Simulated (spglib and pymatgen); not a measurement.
Film: KAs4ClO6, P6/mmm (No. 191), a = b = 5.2533 Å, c = 8.9458 Å, α = β = 90.00°, γ = 120.00°.

Substrate: MgO, Fm-3m (No. 225), a = b = c = 4.1940 Å, α = β = γ = 90.00°; face (110).

### Question
How well do low-index faces of KAs4ClO6 match MgO (110)? Give a small common cell within about 3 % in length and 1 % in angle.

### Answer
Several could match; the one computed here: lattice matching after Zur and McGill, cells up to 250 Å², about 3 % in length and 1 % in angle, strain as put on the film; geometry alone, chemistry at the interface ignored.

| film face | film meshes | substrate meshes | area (Å²) | side 1 (Å) | side 2 (Å) | angle (°) | strain 1 (%) | strain 2 (%) |
|---|---|---|---|---|---|---|---|---|
| (001) | 8 | 15 | 186.6 | 5.14 | 36.32 | 90.0 | -2.2 | -0.2 |
| (100) | 4 | 15 | 186.6 | 5.14 | 36.32 | 90.0 | -2.2 | +1.5 |
| (110) | none | – | – | – | – | – | – | – |
| (101) | none | – | – | – | – | – | – | – |

MgO: The structure is the DFT-relaxed one (GGA, GGA+U or r2SCAN) of Materials Project entry mp-1265.

The structure is the DFT-relaxed one (GGA, GGA+U or r2SCAN) of Materials Project entry mp-556233. (spglib and pymatgen; tolerance 0.01 Å.)
